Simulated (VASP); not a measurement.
# LiLuSe2: structure and properties in VASP, part 2 of 2

What structure does LiLuSe2 take at this level, and what are its properties? The cell is invented: it takes the structure of a Materials Project entry for LuCuSe2 (space group 156 there), with some of its atoms replaced by other elements, volume scaled by an estimate. It may not be a known or stable phase. Left out of this account: 1 further run (bands with HSE06: it diverged and was aborted).

VASP 6.6.1, plane waves and PAW; the level of theory is named at each step.

Still holding for the runs below: The data set Lu_3 holds the 4f electrons frozen in the core, so no f bands or f moments appear.

So far, gap on the k-mesh (eV): step 2 (rough relaxation of the start cell) 2.23; step 3 (full relaxation (revTPSS)) 2.14; step 6 (total and projected DOS (revTPSS)) 2.16.

### 7. A semilocal run for the hybrid's start

This step: PBE, 4f electrons in the core; plane waves and PAW (Lu_3, Se, Li_sv); invented cell (VASP 6.6.1).

A hybrid converges badly from random orbitals, so a cheap semilocal run writes a WAVECAR on the same mesh first.

Input file INCAR:

```
SYSTEM = LiLuSe2
PREC = Accurate
ENCUT = 650
EDIFF = 1E-05
NELM = 100
ISMEAR = -1
SIGMA = 0.05
LREAL = .FALSE.
ALGO = Normal
GGA = PE
NBANDS = 18
LORBIT = 11
LWAVE = .TRUE.
LCHARG = .FALSE.
KPAR = 2
```

Input file POSCAR:

```
LiLuSe2
1.0
    3.9942993613      0.0000000025      0.0000000000
   -1.9971501770      3.4591648717      0.0000000000
    0.0000000000      0.0000000000      6.8578021548
Lu Se Li
1 2 1
Direct
    0.0000000000      0.0000000000      0.2081254442
    0.3333333300      0.6666666700      0.9613056494
    0.6666666700      0.3333333300      0.4237971045
    0.6666666700      0.3333333300      0.7875718019
```

Input file KPOINTS:

```
Automatic mesh
0
Gamma
4 4 2
0 0 0
```

The projector-augmented-wave data sets are Lu_3, Se and Li_sv (PBE family, release 64).

Started as:

```bash
$ mpirun -np 2 vasp_std
```

Wall time 9.6 s (2 MPI ranks of AMD EPYC 9R45, shared host); peak memory 0.5 GiB.

Numbers from this step:

```
SCF cycles                     : 13
bands                          : 18
irreducible k-points           : 8
free energy (TOTEN)            : -19.98 eV
Fermi energy                   : 2.847 eV
pressure                       : 1.694 GPa
conduction bottom at k         : 0.5, 0, 0.5
least direct gap at k          : 0.5, 0, 0.5
gap on the k-mesh              : 2.056 eV
least direct gap on the k-mesh : 2.864 eV
```

Force by atom:

| atom | x (eV/Å) | y (eV/Å) | z (eV/Å) | size |
| --- | --- | --- | --- | --- |
| Lu1 | 0.0000 | 0.0000 | 0.0322 | 0.0322 |
| Se2 | 0.0000 | 0.0000 | -0.0951 | 0.0951 |
| Se3 | 0.0000 | 0.0000 | 0.0653 | 0.0653 |
| Li4 | 0.0000 | 0.0000 | -0.0025 | 0.0025 |

The run ends at a pressure of 1.69 GPa, with forces up to 0.095 eV/Å.

### 8. Independent-particle dielectric function (revTPSS)

This step: revTPSS, 4f electrons in the core; plane waves and PAW (Lu_3, Se, Li_sv); invented cell (VASP 6.6.1).

LOPTICS sums transitions from filled to empty bands. The mesh is finer than in the run before. NBANDS is raised for it.

Input file INCAR:

```
SYSTEM = LiLuSe2
PREC = Accurate
ENCUT = 650
EDIFF = 1E-06
NELM = 100
ISMEAR = -1
SIGMA = 0.05
LREAL = .FALSE.
ALGO = Normal
METAGGA = RTPSS
LASPH = .TRUE.
NBANDS = 44
LORBIT = 11
LWAVE = .FALSE.
LCHARG = .FALSE.
KPAR = 2
LOPTICS = .TRUE.
NEDOS = 1500
CSHIFT = 0.1
```

POSCAR is that of step 7.

Input file KPOINTS:

```
Automatic mesh
0
Gamma
11 11 6
0 0 0
```

Started as:

```bash
$ mpirun -np 2 vasp_std
```

Wall time 13 min (2 MPI ranks); peak memory 1.6 GiB; 27 min of CPU time.

Spin-orbit coupling is off here; with elements this heavy it splits and shifts levels by tenths of an eV or more. These are independent-particle spectra without excitons or local fields, and fine structure depends on the mesh and on CSHIFT.

This step gave:

| Quantity | Value |
| --- | --- |
| SCF cycles | 16 |
| bands | 44 |
| irreducible k-points | 84 |
| free energy (TOTEN) | 30.15 eV |
| Fermi energy | 2.648 eV |
| pressure | -0.004032 GPa |
| conduction bottom at k | 0.4545, 0, 0.5 |
| least direct gap at k | 0.4545, 0, 0.5 |
| gap on the k-mesh | 2.155 eV |
| least direct gap on the k-mesh | 2.974 eV |

The imaginary dielectric function by photon energy; read off at these points:

| photon energy (eV) | xx | zz |
| --- | --- | --- |
| 0.00 | 0 | 0 |
| 0.50 | 0.0254 | 0.0152 |
| 1.00 | 0.0564 | 0.0328 |
| 1.50 | 0.103 | 0.0561 |
| 2.00 | 0.194 | 0.0935 |
| 2.50 | 0.479 | 0.173 |
| 3.00 | 3.96 | 0.598 |
| 3.50 | 9.96 | 3.24 |
| 4.00 | 6.53 | 3.80 |
| 4.50 | 5.21 | 5.82 |
| 5.00 | 4.67 | 7.07 |
| 5.50 | 5.91 | 6.18 |
| 6.00 | 9.10 | 9.29 |
| 6.10 | 9.78 | 9.83 |
| 6.16 | 9.78 | 9.72 |
| 6.50 | 8.32 | 8.14 |
| 7.00 | 8.25 | 8.92 |
| 7.13 | 8.55 | 9.12 |
| 7.50 | 6.54 | 6.94 |
| 8.00 | 5.14 | 5.40 |
| 8.50 | 3.93 | 3.50 |
| 9.00 | 2.91 | 3.05 |
| 9.50 | 2.46 | 3.11 |
| 10.00 | 2.62 | 2.77 |
| 10.50 | 2.05 | 2.09 |
| 11.00 | 1.97 | 2.12 |
| 11.50 | 1.76 | 1.88 |
| 12.00 | 1.45 | 1.47 |
| 12.50 | 1.31 | 1.31 |
| 13.00 | 1.02 | 1.25 |
| 13.50 | 0.840 | 1.06 |
| 14.00 | 0.772 | 0.843 |
| 14.50 | 0.694 | 0.662 |
| 15.00 | 0.568 | 0.669 |
| 15.50 | 0.485 | 0.677 |
| 16.00 | 0.548 | 0.610 |
| 16.50 | 0.501 | 0.472 |
| 17.00 | 0.427 | 0.405 |
| 17.50 | 0.407 | 0.390 |
| 18.00 | 0.399 | 0.340 |
| 18.50 | 0.313 | 0.297 |
| 19.00 | 0.281 | 0.253 |
| 19.50 | 0.257 | 0.241 |
| 20.00 | 0.199 | 0.193 |
| 20.50 | 0.173 | 0.194 |
| 21.00 | 0.153 | 0.155 |
| 21.50 | 0.136 | 0.142 |
| 22.00 | 0.122 | 0.130 |
| 22.50 | 0.120 | 0.115 |
| 23.00 | 0.106 | 0.101 |
| 23.50 | 0.0979 | 0.0878 |
| 24.00 | 0.0774 | 0.0708 |
| 24.50 | 0.0726 | 0.0573 |

Table of real dielectric function by photon energy:

| photon energy (eV) | xx | zz |
| --- | --- | --- |
| 0 | 6.62 | 5.72 |
| 1 | 6.88 | 5.88 |
| 2 | 7.98 | 6.46 |
| 3 | 12.8 | 8.46 |
| 4 | 3.52 | 8.78 |
| 5 | 5.55 | 6.60 |
| 6 | 5.32 | 5.29 |
| 7 | 0.882 | 1.22 |
| 8 | -1.97 | -2.73 |
| 9 | -1.96 | -1.50 |
| 10 | -0.972 | -1.09 |
| 11 | -0.885 | -0.826 |
| 12 | -0.847 | -0.785 |
| 13 | -0.731 | -0.588 |
| 14 | -0.415 | -0.511 |
| 15 | -0.246 | -0.170 |
| 16 | 0.00849 | -0.156 |
| 17 | 0.0622 | 0.0185 |
| 18 | 0.130 | 0.0877 |
| 19 | 0.241 | 0.226 |
| 20 | 0.323 | 0.340 |
| 21 | 0.412 | 0.406 |
| 22 | 0.499 | 0.494 |
| 23 | 0.569 | 0.563 |
| 24 | 0.639 | 0.638 |

### 9. Outcome

| Quantity | Value |
| --- | --- |
| relaxed volume | 23.69 Å³/atom |
| relaxed conventional cell a, b, c | 3.994, 3.994, 6.858 Å; angles 90.0, 90.0, 120.0° |
| space group after relaxing, within 0.02 Å | P3m1 (No. 156) |
| gap among the points of the DOS mesh alone, an upper bound | 2.16 eV |
| strongest peak of ε2, mean over directions | 6.10 eV |
| ε1 at zero frequency, no local fields, mean | 6.32 |

**Reading.** With revTPSS, LiLuSe2 relaxes to 23.69 Å³/atom in space group P3m1 (held by the symmetry of the run). Not obtained: bands along the symmetry lines (revTPSS), because the run crashed. Spin-orbit coupling is left out, and with elements this heavy it would split and shift bands near the edges, and it can change the kind of a small gap. No search among competing phases was made. All values are for a static lattice at zero temperature.

[Lines on the potential files, build, host, timing and source positions are cut from VASP's logs without a mark.]

[Logs are printed without paths, hosts, clocks, repeated set-up lines and the standing remarks that a program may print on its own settings, such as how far it seeks lower states.]

[Hosts, paths, dates, database ids (printed as entryN), source tags and the programs' standing remarks are cut or masked in the printed files.]

[A measured line is paired with the nearest computed mode of its activity, which favours agreement.]

[In band tables of VASP the shares of atoms and orbitals are scaled to a sum of 1 inside the atoms' spheres.]
